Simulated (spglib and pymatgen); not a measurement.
# Ca$_{3}$Tl$_{5}$: one structure

```yaml
crystal:
  lattice:
    - [5.18156, -4.12368, 0.00000]
    - [5.18156, 4.12368, 0.00000]
    - [0.00000, 0.00000, 10.72084]
  atoms:
    - { symbol: Ca, position: [0.91776, 0.08224, 0.25000] }
    - { symbol: Ca, position: [0.08224, 0.91776, 0.75000] }
    - { symbol: Ca, position: [0.28527, 0.28527, 0.00000] }
    - { symbol: Ca, position: [0.71473, 0.71473, 0.00000] }
    - { symbol: Ca, position: [0.71473, 0.71473, 0.50000] }
    - { symbol: Ca, position: [0.28527, 0.28527, 0.50000] }
    - { symbol: Tl, position: [0.47839, 0.52161, 0.75000] }
    - { symbol: Tl, position: [0.52161, 0.47839, 0.25000] }
    - { symbol: Tl, position: [0.98145, 0.45051, 0.75000] }
    - { symbol: Tl, position: [0.01855, 0.54949, 0.25000] }
    - { symbol: Tl, position: [0.45051, 0.98145, 0.25000] }
    - { symbol: Tl, position: [0.54949, 0.01855, 0.75000] }
    - { symbol: Tl, position: [0.79576, 0.20424, 0.96639] }
    - { symbol: Tl, position: [0.20424, 0.79576, 0.03361] }
    - { symbol: Tl, position: [0.20424, 0.79576, 0.46639] }
    - { symbol: Tl, position: [0.79576, 0.20424, 0.53361] }
```

**Question.** Give it as an XYZ file.

**Answer.** 
```xyz
16
Lattice="5.1816 -4.1237 0.0000 5.1816 4.1237 0.0000 0.0000 0.0000 10.7208" Properties=species:S:1:pos:R:3 pbc="T T T"
Ca     5.1816    -3.4454     2.6802
Ca     5.1816     3.4454     8.0406
Ca     2.9563     0.0000     0.0000
Ca     7.4068     0.0000     0.0000
Ca     7.4068     0.0000     5.3604
Ca     2.9563     0.0000     5.3604
Tl     5.1816     0.1782     8.0406
Tl     5.1816    -0.1782     2.6802
Tl     7.4198    -2.1894     8.0406
Tl     2.9433     2.1894     2.6802
Tl     7.4198     2.1894     2.6802
Tl     2.9433    -2.1894     8.0406
Tl     5.1816    -2.4392    10.3605
Tl     5.1816     2.4392     0.3603
Tl     5.1816     2.4392     5.0001
Tl     5.1816    -2.4392     5.7207
```

Structure: Materials Project mp-1189230, relaxed with DFT. Analysis: spglib and pymatgen, 0.01 Å.
